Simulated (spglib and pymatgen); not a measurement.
This cell was written in a non-standard basis with a shifted origin.

```cif
data_Ba20Ge12
_chemical_formula_sum 'Ba20 Ge12'
_space_group_name_H-M_alt 'P 1'
_space_group_IT_number 1
_cell_length_a 16.66618
_cell_length_b 18.75898
_cell_length_c 12.17686
_cell_angle_alpha 71.061
_cell_angle_beta 90.000
_cell_angle_gamma 152.678
loop_
_space_group_symop_operation_xyz
  'x, y, z'
loop_
_atom_site_label
_atom_site_type_symbol
_atom_site_fract_x
_atom_site_fract_y
_atom_site_fract_z
_atom_site_occupancy
Ba1 Ba 0.20800 0.49869 0.49969 1
Ba2 Ba 0.81310 0.10379 0.36463 1
Ba3 Ba 0.70800 0.49869 0.36463 1
Ba4 Ba 0.14808 0.43877 0.89459 1
Ba5 Ba 0.00506 0.96873 0.19714 1
Ba6 Ba 0.86886 0.43877 0.52965 1
Ba7 Ba 0.50506 0.96873 0.19714 1
Ba8 Ba 0.64808 0.43877 0.02965 1
Ba9 Ba 0.03388 0.10379 0.86463 1
Ba10 Ba 0.04298 0.83367 0.49969 1
Ba11 Ba 0.54298 0.83367 0.02965 1
Ba12 Ba 0.76376 0.83367 0.52965 1
Ba13 Ba 0.31310 0.10379 0.89459 1
Ba14 Ba 0.53388 0.10379 0.39459 1
Ba15 Ba 0.36886 0.43877 0.39459 1
Ba16 Ba 0.57180 0.96873 0.69714 1
Ba17 Ba 0.42878 0.49869 0.99969 1
Ba18 Ba 0.07180 0.96873 0.69714 1
Ba19 Ba 0.92878 0.49869 0.86463 1
Ba20 Ba 0.26376 0.83367 0.99969 1
Ge1 Ge 0.03843 0.46873 0.08990 1
Ge2 Ge 0.78070 0.96873 0.69714 1
Ge3 Ge 0.53843 0.46873 0.80438 1
Ge4 Ge 0.25291 0.68321 0.58990 1
Ge5 Ge 0.75291 0.68321 0.08990 1
Ge6 Ge 0.29616 0.96873 0.19714 1
Ge7 Ge 0.03843 0.46873 0.30438 1
Ge8 Ge 0.82395 0.25425 0.80438 1
Ge9 Ge 0.32395 0.25425 0.30438 1
Ge10 Ge 0.53843 0.46873 0.58990 1
Ge11 Ge 0.79616 0.96873 0.19714 1
Ge12 Ge 0.28070 0.96873 0.69714 1
```

Question: Find the space group, the conventional cell and the occupied Wyckoff positions.

Answer: Tetragonal, point group 4/mmm, Pearson symbol tP32; the primitive cell holds 32 atoms. Sites, in one of the equivalent choices of origin:

Space group P4/ncc, origin choice 1 (No. 130); a = 8.6103 Å, b = 8.6103 Å, c = 16.6662 Å, α = 90.00°, β = 90.00°, γ = 90.00°

```json
[
 {"atom": "Ba", "site": "16g", "symmetry": "1", "x": "0.1675", "y": "0.1974", "z": "0.1104"},
 {"atom": "Ba", "site": "4c", "symmetry": "4..", "x": "0.5000", "y": "0.0000", "z": "0.2166"},
 {"atom": "Ge", "site": "8f", "symmetry": "..2", "x": "0.1072", "y": "0.1072", "z": "0.7500"},
 {"atom": "Ge", "site": "4c", "symmetry": "4..", "x": "0.5000", "y": "0.0000", "z": "0.0077"}
]
```

The structure is the DFT-relaxed one (GGA, GGA+U or r2SCAN) of Materials Project entry mp-21538. (spglib and pymatgen; tolerance 0.01 Å.)
